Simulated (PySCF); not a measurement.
Gas-phase reaction: 3 AlBr → AlBr₃ + 2 Al

Energies from PySCF, thermal terms from the rigid-rotor harmonic-oscillator model, ideal gas at 1 bar. The comparison is the NASA 1993 polynomial table, which mixes measured and estimated data. After a fit of one offset per element over all species, the range-separated, M06-2X, PBE0/def2-QZVP and CCSD(T)/def2-TZVPP enthalpies, where run, lie to one side of the table for AlBr (-34 kJ/mol), AlBr₃ (-15 kJ/mol): a fault of the table's entry, another state or a shared error of the levels is possible; this was not checked at source. † marks an energy on the PBE0/def2-TZVP geometry and frequencies. CCSD(T) freezes the core. Open shells (unrestricted): Al (multiplicity 2); the rest are closed-shell singlets. Spin-orbit splitting is ignored; it lowers the true energy and changes the entropy of Al. Br: all electrons, no relativistic terms. For this reaction the table lies outside the span of B3LYP, CCSD(T), M06-2X, MP2, PBE0, r2SCAN, ωB97M-V, ωB97X-V in their largest bases here; which side is off was not settled. CCSD(T) isn't extrapolated to the basis-set limit. The table's entry may be an old estimate for AlBr, AlBr₃ (not checked at source).

HF/def2-TZVP† gives ΔH°(298 K) = 154.0 kJ.

**Question.** What does CCSD(T)/def2-TZVPP† give, and where does the table lie?

**Answer.** CCSD(T)/def2-TZVPP†: 224.9 kJ. Table: 201.2 kJ.
